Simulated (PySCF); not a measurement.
Zn(Me)(SiH3) (CH6SiZn), SMILES [CH3][Zn][SiH3].

Coordinates come from a B3LYP-D3(BJ)/def2-SVP optimisation.

Level of theory: B3LYP-D3(BJ)/def2-SVP (PySCF).

Frequencies are harmonic and unscaled.

A small imaginary wavenumber (i) marks a very flat motion, where grid noise or a shallow saddle decides the sign.

Modes within 1.5 cm⁻¹ of each other (mostly degenerate sets) share a row, with their intensities summed.

Estimate the vibrational spectrum. (Estimate from the structure and the level; the computed values follow.)


```tsv
mode	ν (cm⁻¹)	IR (km/mol)	moving atoms (share of kinetic energy)
1	16i	0.0	H 100 %
2–3	103	9.0	Zn 33 %, C 30 %, H 26 %, Si 11 %
4	301	3.0	Si 64 %, Zn 18 %, H 9 %, C 9 %
5–6	429	16.8	H 88 %, Si 10 %
7	545	42.0	C 59 %, Zn 23 %, H 17 %
8–9	655	41.6	H 81 %, C 17 %
10	876	260.7	H 91 %, Si 9 %
11–12	945	76.0	H 98 %
13	1191	0.2	H 81 %, C 19 %
14–15	1430	3.5	H 95 %
16	2177	89.4	H 99 %
17–18	2183	238.8	H 96 %
19	3019	19.0	H 97 %
20–21	3112	23.2	H 91 %, C 9 %
```
